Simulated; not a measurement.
# Straining BaSrCeSnO6 (F-43m): density functionals against G0W0

Wanted: gap changes of BaSrCeSnO6 (F-43m) under several strains (per length; ions relaxed at each).

Method: a semilocal functional, HSE06 and G0W0, plane waves, PAW.

In doubt: one-shot GW on d or f shells is unsure (step 4), so the values of those runs are not to be relied on.

## Step 1: The structure

Symmetry: F-43m, No. 216, cubic system. Conventional cell: a = 8.603 Å, b = 8.603 Å, c = 8.603 Å, α = 90.00°, β = 90.00°, γ = 90.00°. Nearest to Ba lie 12 O at 3.04 Å. Nearest to Sr lie 12 O at 3.04 Å. Nearest to Ce lie 6 O at 2.22 Å. Nearest to Sn lie 6 O at 2.08 Å. Nearest to O lie 1 Sn at 2.08 Å and 1 Ce at 2.22 Å and 2 Ba at 3.04 Å and 2 Sr at 3.04 Å. Farther neighbours and most contacts between anions are not listed.

The start is the Materials Project's (PBE, PBE+U or r2SCAN) relaxed structure. Spin-orbit coupling is left out unless a step names it.

## Step 2: Unstrained: relaxing the ions

Gaps follow bond lengths, so the structure is brought to rest first.

This step: DFT, PBE, plane waves, PAW; PAW set soft_1.

Contents of input.yaml:

```yaml
crystal:
  lattice:
    - [0.0, 4.3014619, 4.3014619]
    - [4.3014619, 0.0, 4.3014619]
    - [4.3014619, 4.3014619, 0.0]
  atoms:
    - { symbol: Ba, position: [0.25, 0.25, 0.25] }
    - { symbol: Sr, position: [0.75, 0.75, 0.75] }
    - { symbol: Ce, position: [0.0, 0.0, 0.0] }
    - { symbol: Sn, position: [0.5, 0.5, 0.5] }
    - { symbol: O, position: [0.741921, 0.258079, 0.258079] }
    - { symbol: O, position: [0.258079, 0.741921, 0.741921] }
    - { symbol: O, position: [0.741921, 0.741921, 0.258079] }
    - { symbol: O, position: [0.258079, 0.258079, 0.741921] }
    - { symbol: O, position: [0.258079, 0.741921, 0.258079] }
    - { symbol: O, position: [0.741921, 0.258079, 0.741921] }
kpoints:
  mp_grid: { grid: [4, 4, 4] }
hamiltonian:
  xc: pbe
  pseudopotentials: { kind: paw, paw: { folder: soft_1 } }
scf:
  occupations: { method: fermi_dirac, width: 0.02 }
relax:
  f_tol: 0.01
```

Command:

```sh
> dft run input.yaml --threads 2 --pin off --max-ram 92160MiB --backend cuda --events-out ev --progress --plain --runs-dir out --devices 1 --max-vram 13GiB
```

Numbers of over 12 decimals in the logs are rounded to 6 here.

Log:

```text
GPUs: using 1 of 1 available (devices: 1).
Engine: dft, x86_64-unknown-linux-gnu
Pseudopotentials: kind: paw
Pseudopotential: Ba, paw, valence charge 10, recommended cutoff 420 eV (normal), soft_1/Ba.paw
Pseudopotential: Sr, paw, valence charge 10, recommended cutoff 420 eV (normal), soft_1/Sr.paw
Pseudopotential: Ce, paw, valence charge 12, recommended cutoff 420 eV (normal), soft_1/Ce.paw
Pseudopotential: Sn, paw, valence charge 14, recommended cutoff 420 eV (normal), soft_1/Sn.paw
Pseudopotential: O, paw, valence charge 6, recommended cutoff 420 eV (normal), soft_1/O.paw
Functional definition: PBE
  parameter kappa = 0.804
  parameter beta = 0.066725
  exchange = pbe_x(kappa = kappa, mu = beta*pi^2/3)
  correlation = pbe_c(beta = beta)
device memory: the entry about to start is reckoned to put 2.6 GiB on a device that reports 48.1 GiB free (of which the cap on the GPU budget leaves the run 13.0 GiB)
GPU FFT provider: cuFFT
GPU libraries: cuBLAS 13.8.2, cuFFT 12.4.0, cuSOLVER 12.3.4
Crystal: 10 atoms, lattice volume = 159.176 Å³
Basis set: ecut = 420 eV, 3119 PW (Γ), exchange–correlation on 90×90×90 points (8 copies of the dense FFT grid, shifted against one another)
Bands: 51, of which v1, the nominal top of the filled ones, is band 41 counted from 1 (40 counted from 0)
Symmetry: 24 space group operations
Space group: F-43m (ITA 216), of the structure as read, at distance tolerance 5.4e-5 Å
k-points: 8 of 64 (time reversal used)
Non-local potential: Ba, projectors of the file, l = 0: 3, l = 1: 2, l = 2: 2, l = 3: 2
Non-local potential: Sr, projectors of the file, l = 0: 3, l = 1: 2, l = 2: 2
Non-local potential: Ce, projectors of the file, l = 0: 3, l = 1: 2, l = 2: 2, l = 3: 3
Non-local potential: Sn, projectors of the file, l = 0: 2, l = 1: 2, l = 2: 2, l = 3: 1
Non-local potential: O, projectors of the file, l = 0: 2, l = 1: 2, l = 2: 1
PAW form: soft (Blöchl's): semilocal exchange-correlation on the pseudo side does not see the compensation charge
PAW one-centre angular grid: Ba, 194 points (default); XC on 64 Gauss nodes
PAW one-centre angular grid: Sr, 110 points (default); XC on 64 Gauss nodes
PAW one-centre angular grid: Ce, 590 points (default); XC on 64 Gauss nodes
PAW one-centre angular grid: Sn, 590 points (default); XC on 64 Gauss nodes
PAW one-centre angular grid: O, 110 points (default); XC on 64 Gauss nodes
Initial density: superposition of atomic densities (chi_scale 0.1, normalization cell, long waves kept (reshape's long-wave potential 0.01 eV rms))
Initial wavefunctions: pseudopotential atomic-orbital guess
GPU buffer pool allocated for 91125 grid points (all kernels)
GPU transforms: local potential and band sums: pruned to the plane-wave sphere, on 45×45×45
[...]
SCF 1 converged in 9 iterations: F = -25510.358971 eV  dr2 = 1.98e-7
[...]
relax step   1: F+E_penalty+E_count = -25510.35897094 eV  Δ(F+E_penalty+E_count) = +0.000e0 eV  max|allowed force component| = 1.405e-2 eV/Å  Δτ_max = 0.0000 Å  (9 SCF iters, dr2 threshold 2.50e-6 eV, accepted)
device memory: the entry about to start is reckoned to put 2.6 GiB on a device that reports 50.6 GiB free (of which the cap on the GPU budget leaves the run 13.0 GiB)
GPU FFT provider: cuFFT
GPU libraries: cuBLAS 13.8.2, cuFFT 12.4.0, cuSOLVER 12.3.4
[...]
GPU buffer pool allocated for 91125 grid points (all kernels)
GPU transforms: local potential and band sums: pruned to the plane-wave sphere, on 45×45×45
[...]
SCF 2 converged in 6 iterations: F = -25510.358989 eV  dr2 = 1.87e-11
relax step   2: F+E_penalty+E_count = -25510.35898871 eV  Δ(F+E_penalty+E_count) = -1.777e-5 eV  max|allowed force component| = 4.273e-3 eV/Å  Δτ_max = 0.0006 Å  (6 SCF iters, accepted)
SCF converged after 6 iterations
Free energy (F): -25510.358989 eV
Harris-Foulkes:  -25510.358989 eV  (|F-HF|=1.09e-11)
Internal energy: -25510.358989 eV  (E = F + TS)
E sigma→0 (E₀):  -25510.358989 eV
Fermi energy:    9.708120 eV
--- Per-component energies (eV) ---
  E_band       = -172.870153
  E_kinetic    = 1812.728086
  E_local      = -4540.591879  (includes V_loc(G=0)·N_el)
  E_nonlocal   = 882.284667
  E_hartree    = 1757.739248
  E_xc         = -1079.862239
  E_vxc        = -1089.926448  (∫ρ·V_xc dr)
  E_paw        = -18807.319750  (= ΣΔE_a)
  E_vpaw       = -752.848050  (= ΣTr[D̂ρ^β])
  E_aug_tail   = 0.004907  (compensation charges beyond the density's cutoff)
  E_ewald      = -5535.342029
  E_smearing   = -0.000000  (= −TS)
  E_closure    = 0.000000  (closes the sum)
  Σ components = -25510.358989   (vs F -25510.358989, Δ=0.00e0)
--- Forces (eV/Å), atoms counted from 1 ---
  atom   1  Ba     0.00000000    -0.00000000     0.00000000
  atom   2  Sr    -0.00000000     0.00000000    -0.00000000
  atom   3  Ce    -0.00000000     0.00000000    -0.00000000
  atom   4  Sn    -0.00000000    -0.00000000    -0.00000000
  atom   5  O      0.00427341    -0.00000000     0.00000000
  atom   6  O     -0.00427341     0.00000000     0.00000000
  atom   7  O     -0.00000000     0.00000000    -0.00427341
  atom   8  O      0.00000000    -0.00000000     0.00427341
  atom   9  O      0.00000000     0.00427341    -0.00000000
  atom  10  O     -0.00000000    -0.00427341     0.00000000
  max |Σ_I F_I| component: 6.94e-18 eV/Å
--- Relaxed structure (2 steps of the walk, 2 accepted, 0 SCFs on fresh bases) ---
  F+E_penalty+E_count = -25510.35898871 eV   max|allowed force component| = 4.273e-3 eV/Å
  atoms:
    - { symbol: Ba, position: [0.25, 0.25, 0.25] }
    - { symbol: Sr, position: [0.75, 0.75, 0.75] }
    - { symbol: Ce, position: [0, 0, 0] }
    - { symbol: Sn, position: [0.5, 0.5, 0.5] }
    - { symbol: O, position: [0.741991, 0.258009, 0.258009] }
    - { symbol: O, position: [0.258009, 0.741991, 0.741991] }
    - { symbol: O, position: [0.741991, 0.741991, 0.258009] }
    - { symbol: O, position: [0.258009, 0.258009, 0.741991] }
    - { symbol: O, position: [0.258009, 0.741991, 0.258009] }
    - { symbol: O, position: [0.741991, 0.258009, 0.741991] }
```

Elapsed: 12 s, on 1 × NVIDIA H100 80GB HBM3 (shared by 6 runs) with 2 threads of AMD EPYC 7R13 (Zen 3), shared host; peak memory 1 GiB; 7.9 s of CPU time.

Hardly anything moved in the relaxation; the energy changed by under 0.2 meV an atom.

## Step 3: Unstrained: PBE

Contents of input.yaml:

```yaml
crystal:
  lattice:
    - [0.0, 4.3014619, 4.3014619]
    - [4.3014619, 0.0, 4.3014619]
    - [4.3014619, 4.3014619, 0.0]
  atoms:
    - { symbol: Ba, position: [0.25, 0.25, 0.25] }
    - { symbol: Sr, position: [0.75, 0.75, 0.75] }
    - { symbol: Ce, position: [0.0, 0.0, 0.0] }
    - { symbol: Sn, position: [0.5, 0.5, 0.5] }
    - { symbol: O, position: [0.7419914819, 0.2580085181, 0.2580085181] }
    - { symbol: O, position: [0.2580085181, 0.7419914819, 0.7419914819] }
    - { symbol: O, position: [0.7419914819, 0.7419914819, 0.2580085181] }
    - { symbol: O, position: [0.2580085181, 0.2580085181, 0.7419914819] }
    - { symbol: O, position: [0.2580085181, 0.7419914819, 0.2580085181] }
    - { symbol: O, position: [0.7419914819, 0.2580085181, 0.7419914819] }
kpoints:
  mp_grid: { grid: [6, 6, 6] }
  band_path:
    path:
      - [0.0, 0.0, 0.0]
      - [-0.5, -0.5, 0.0]
      - [-0.375, -0.375, 0.25]
      - [-0.375, 0.0, 0.375]
      - [0.0, 0.0, 0.5]
      - [-0.5, -0.25, 0.25]
    npoints: 1
hamiltonian:
  xc: pbe
  pseudopotentials: { kind: paw, paw: { folder: soft_1 } }
scf:
  occupations: { method: fermi_dirac, width: 0.02 }
  n_extra_bands: 7
output:
  eigenvalues: true
  forces: true
  stress: true
```

Log:

```text
[...]
GPUs: using 1 of 1 available (devices: 1).
[...]
GPU FFT provider: cuFFT
GPU libraries: cuBLAS 13.8.2, cuFFT 12.4.0, cuSOLVER 12.3.4
Crystal: 10 atoms, lattice volume = 159.176 Å³
Basis set: ecut = 420 eV, 3119 PW (Γ), exchange–correlation on 90×90×90 points (8 copies of the dense FFT grid, shifted against one another)
Bands: 48, of which v1, the nominal top of the filled ones, is band 41 counted from 1 (40 counted from 0)
Symmetry: 24 space group operations
[...]
k-points: 16 of 216 (time reversal used)
[...]
GPU buffer pool allocated for 91125 grid points (all kernels)
[...]
SCF iter   1: F=—  HF=-25514.442882 eV  |F-HF|=—  |Δ(HF+E_count)|=         —  Δρ=1.23e-1  dr2=4.94e1  ethr=3.10e-3  ⟨swp⟩=12.0  Hψ=3847  notcnv=0
[...]
SCF iter  10: F=-25510.358630 eV  HF=-25510.358630 eV  |F-HF|=8.04e-9  |Δ(HF+E_count)|=   8.51e-9  Δρ=3.11e-6  dr2=2.36e-8  ethr=1.22e-10  ⟨swp⟩=14.2  Hψ=4063  notcnv=0
SCF 1 converged in 10 iterations: F = -25510.358630 eV  dr2 = 2.36e-8
[...]
NSCF: frozen V_eff on 6 k-points
SCF converged after 10 iterations
Free energy (F): -25510.358630 eV
[...]
Internal energy: -25510.358630 eV  (E = F + TS)
E sigma→0 (E₀):  -25510.358630 eV
Fermi energy:    9.700789 eV
[...]
--- Forces (eV/Å), atoms counted from 1 ---
  atom   1  Ba     0.00000000    -0.00000000     0.00000000
  atom   2  Sr    -0.00000000     0.00000000    -0.00000000
  atom   3  Ce    -0.00000000     0.00000000    -0.00000000
  atom   4  Sn    -0.00000000    -0.00000000    -0.00000000
  atom   5  O      0.00428369     0.00000000    -0.00000000
  atom   6  O     -0.00428369     0.00000000    -0.00000000
  atom   7  O     -0.00000000     0.00000000    -0.00428369
  atom   8  O      0.00000000    -0.00000000     0.00428369
  atom   9  O      0.00000000     0.00428369    -0.00000000
  atom  10  O     -0.00000000    -0.00428369     0.00000000
  max |Σ_I F_I| component: 1.45e-17 eV/Å
--- Stress (GPa, compression-positive) ---
       -0.551486       0.000000      -0.000000
        0.000000      -0.551486       0.000000
       -0.000000       0.000000      -0.551486
  P = ⅓ Tr σ = -0.5515 GPa (-5.515 kbar)
--- Band table (eV; the first three rows and the last of 16) ---
  k-point 0: bands = [... 37 lower, 7.7694, 8.6003, 8.6003, 8.6003, 10.8605, 11.1787, 11.1787, 11.1787, ... 3 higher]
  k-point 1: bands = [... 37 lower, 7.7970, 8.5015, 8.5015, 8.5208, 10.8626, 11.1651, 11.1651, 11.1926, ... 3 higher]
  k-point 2: bands = [... 37 lower, 7.9436, 8.3159, 8.3885, 8.3885, 10.8643, 11.1440, 11.1440, 11.2191, ... 3 higher]
  k-point 15: bands = [... 37 lower, 7.7851, 7.9131, 8.1334, 8.4538, 10.8693, 11.1297, 11.1434, 11.1686, ... 3 higher]
```

The job ended after 14 s (1 × NVIDIA H100 80GB HBM3 (shared by 6 runs) with 2 threads; peak memory 0.98 GiB; 7.2 s of CPU time).

Numbers from this step:

```
pressure             : -0.5515 GPa
gap                  : 2.260 eV
valence top at       : Γ
conduction bottom at : Γ
least direct gap     : 2.260 eV
```

The gap is direct, at Γ.

## Step 4: Unstrained: G0W0

Now the one-shot GW correction: screening in the RPA, then the self-energy of the levels asked for. This step takes PAW set soft_1 files.

This step: G0W0 on PBE, plane waves, PAW; PAW set soft_1.

input.yaml, the sections that differ from step 3:

```yaml
kpoints:
  mp_grid: { grid: [4, 4, 4] }
scf:
  occupations: { method: fixed }
gw:
  n_empty_bands: 598
  ecut_chi: 140
  qp_bands: [v3, c3]
  qp_kpoints: band_edges
  screening: { model: contour_deformation }
# crystal, hamiltonian: as in step 3
# output: removed
```

Log:

```text
GPUs: using 1 of 1 available (devices: 1).
[...]
GPU FFT provider: cuFFT
GPU libraries: cuBLAS 13.8.2, cuFFT 12.4.0, cuSOLVER 12.3.4
Crystal: 10 atoms, lattice volume = 159.176 Å³
Basis set: ecut = 420 eV, 3119 PW (Γ)
Bands: 51, of which v1, the nominal top of the filled ones, is band 41 counted from 1 (40 counted from 0)
Symmetry: 24 space group operations
[...]
k-points: 8 of 64 (time reversal used)
[...]
GPU buffer pool allocated for 91125 grid points (all kernels)
[...]
SCF iter   1: F=—  HF=-25514.444692 eV  |F-HF|=—  |Δ(HF+E_count)|=         —  Δρ=1.23e-1  dr2=4.94e1  ethr=3.10e-3  ⟨swp⟩=5.1  Hψ=1518  notcnv=0  defer=39
[...]
SCF iter  12: F=-25510.359004 eV  HF=-25510.359004 eV  |F-HF|=9.07e-9  |Δ(HF+E_count)|=   1.11e-7  Δρ=2.38e-6  dr2=1.17e-8  ethr=1.22e-10  ⟨swp⟩=12.9  Hψ=2095  notcnv=0
SCF 1 converged in 12 iterations: F = -25510.359004 eV  dr2 = 1.17e-8
[...]
G₀W₀ screening: q 1/8
[... further progress lines ...]
[...]
SCF converged after 12 iterations
Free energy (F): -25510.359004 eV
[...]
Internal energy: -25510.359004 eV  (E = F + TS)
E sigma→0 (E₀):  -25510.359004 eV
Fermi energy:    8.600298 eV
[...]
--- Band table (eV; the first three rows and the last of 8) ---
  k-point 0: bands = [... 37 lower, 7.7694, 8.6003, 8.6003, 8.6003, 10.8605, 11.1788, 11.1788, 11.1788, ... 6 higher]
  k-point 1: bands = [... 37 lower, 7.8615, 8.4204, 8.4204, 8.4297, 10.8639, 11.1538, 11.1538, 11.2061, ... 6 higher]
  k-point 2: bands = [... 37 lower, 8.0180, 8.0904, 8.4569, 8.4569, 10.8643, 11.1356, 11.1356, 11.1555, ... 6 higher]
  k-point 7: bands = [... 37 lower, 7.6711, 7.9115, 8.2819, 8.3552, 10.8703, 11.1320, 11.1574, 11.1594, ... 6 higher]
--- G₀W₀: contour deformation, 6 samples at zero and on the imaginary axis and 1 off it, 64 q-points, 598 empty bands' worth ---
  eigenvalues of the whole cell's RPA ε∞ on this k-mesh (on a slab, of 1 + 4πα/V) = 4.6132, 4.6132, 4.6132; static W/v taken at q = 0 is 0.216767
  bands read: the sum over 639 bands ends inside a degenerate multiplet in 2 slots, whose members it reads at an even weight; the widest, k=0: bands 638 to 640 (counted from 1) at 2/3 each
  gw.qp_kpoints: band_edges: 8 of 8 stored k-points solved, in 1 pass; an edge of the gap read off the rows below is read off those points alone
  `?` marks the rows in doubt; gw_qp.tsv's column doubts and the gw_qp event give each row's grounds
    ik  band        ε_KS         Σx   Σc(E_QP)       V_xc       Z   E_QP_lin       E_QP  E_QP is
     0    39      8.6003   -25.5452     4.6409   -20.3617  0.7213     8.0514     8.0576  root
     0    40      8.6003   -25.5452     4.6409   -20.3617  0.7213     8.0514     8.0576  root
     0    41      8.6003   -25.5452     4.6409   -20.3617  0.7213     8.0514     8.0576  root
     0    42     10.8605   -22.4364   -12.7958   -37.2846  0.5803    13.2711    12.9128  root ?
     0    43     11.1788   -23.5412   -12.1154   -37.6691  0.5797    13.5385    13.1913  root ?
     0    44     11.1788   -23.5412   -12.1154   -37.6691  0.5797    13.5385    13.1913  root ?
     1    39      8.4204   -25.3471     4.4940   -20.3128  0.7227     7.8739     7.8802  root
     1    40      8.4204   -25.3471     4.4940   -20.3128  0.7227     7.8739     7.8802  root
     1    41      8.4297   -25.3783     4.5740   -20.2677  0.7189     7.8869     7.8932  root
     1    42     10.8639   -22.4664   -12.8092   -37.3279  0.5799    13.2757    12.9162  root ?
     1    43     11.1538   -23.4713   -12.1696   -37.6672  0.5807    13.5277    13.1800  root ?
     1    44     11.1538   -23.4713   -12.1696   -37.6672  0.5807    13.5277    13.1800  root ?
     2    39      8.0904   -25.0037     4.6453   -19.7737  0.7158     7.4976     7.5058  root
     2    40      8.4569   -26.6314     3.7031   -22.6206  0.7297     8.1475     8.1491  root
[...]
2    42     10.8643   -22.4592   -12.8062   -37.3174  0.5800    13.2759    12.9164  root ?
     2    43     11.1356   -23.4491   -12.2001   -37.6854  0.5813    13.5198    13.1718  root ?
[...]
6    41      8.5501   -25.3968     4.6351   -20.2076  0.7211     7.9893     7.9960  root
[...]
6    44     11.1245   -23.4671   -12.1108   -37.6197  0.5829    13.5104    13.1662  root ?
     7    39      7.9115   -26.0763     3.9281   -21.7412  0.7272     7.5011     7.5046  root
     7    40      8.2819   -25.2217     4.5392   -20.1206  0.7214     7.7130     7.7201  root
     7    41      8.3552   -25.3109     4.5202   -20.2338  0.7226     7.7914     7.7982  root
     7    42     10.8703   -22.5193   -12.8318   -37.4025  0.5792    13.2834    12.9216  root ?
     7    43     11.1320   -23.4139   -12.1382   -37.5864  0.5821    13.5108    13.1662  root ?
     7    44     11.1574   -23.5228   -12.1772   -37.7280  0.5805    13.5347    13.1854  root ?
```

It took 33 s on 1 × NVIDIA H100 80GB HBM3 (shared by 6 runs) with 2 threads; peak memory 2 GiB; 39 s of CPU time.

This step gave:

```yaml
bands_summed: 639
rpa_eps_infinity_on_this_mesh_eigenvalues: 4.613, 4.613, 4.613
plane_waves_in_the_screening_matrix: 609
q_points_in_the_mesh: 64
g0w0_gap_on_the_mesh: 4.757 eV
k_of_the_valence_top: 0, 0.25, -0.25
k_of_the_conduction_bottom: 0, 0, 0
starting_gap_on_the_mesh: 2.260 eV
z_at_the_valence_top: 0.7293
z_at_the_conduction_bottom: 0.5803
least_direct_g0w0_gap_on_the_computed_points: 4.764 eV
```

The gap on the mesh goes from 2.26 eV to 4.76 eV, a correction of +2.50 eV, though a band edge has moved to another state. The program marks an edge row as in doubt.

[end of part 1 of 4]

[Paths, hosts, dates, memory and timing lines, banners, echoed tables and standing remarks are left out of the program output.]

[Logs are printed without paths, hosts, clocks, repeated set-up lines and the standing remarks that a program may print on its own settings, such as how far it seeks lower states.]

[Runs of the session that timed out or met a known fault of the program may be left out.]

[Cells called generated may have been cut or substituted from an entry of the Crystallography Open Database or the Materials Project.]

[Hosts, paths, dates, database ids (printed as entryN), source tags and the programs' standing remarks are cut or masked in the printed files.]
